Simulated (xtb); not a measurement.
xtb input (GFN2-xTB):

```bash
xtb mol.xyz --gfn 2 --ohess tight --chrg 1 --uhf 0
```
mol.xyz:
```
3

B      0.01715431    -0.02740455    -1.16809410
N      0.03520657     0.02736051     0.09881509
H      0.00211282     0.03828000     1.07466575
```

End of the output:

```
   ------------------------------------------------------------------------

         :::::::::::::::::::::::::::::::::::::::::::::::::::::
         ::                  THERMODYNAMIC                  ::
         :::::::::::::::::::::::::::::::::::::::::::::::::::::
         :: total free energy          -4.042130825892 Eh   ::
         ::.................................................::
         :: total energy               -4.037212787403 Eh   ::
         :: zero point energy           0.014522732225 Eh   ::
Note: The following floating-point exceptions are signalling: IEEE_DENORMAL
normal termination of xtb
         :: G(RRHO) w/o ZPVE           -0.019440770713 Eh   ::
         :: G(RRHO) contrib.           -0.004918038489 Eh   ::
         :::::::::::::::::::::::::::::::::::::::::::::::::::::

optimized geometry written to: xtbopt.xyz

           -------------------------------------------------
          | TOTAL ENERGY               -4.037212787403 Eh   |
          | TOTAL ENTHALPY             -4.018923932872 Eh   |
          | TOTAL FREE ENERGY          -4.042130825892 Eh   |
          | GRADIENT NORM               0.000066229778 Eh/α |
          | HOMO-LUMO GAP               2.200771696035 eV   |
           -------------------------------------------------

------------------------------------------------------------------------
------------------------------------------------------------------------
 total:
 SCF:
 ANC optimizer:
 analytical hessian:
```

It need not be the lowest isomer of its formula.
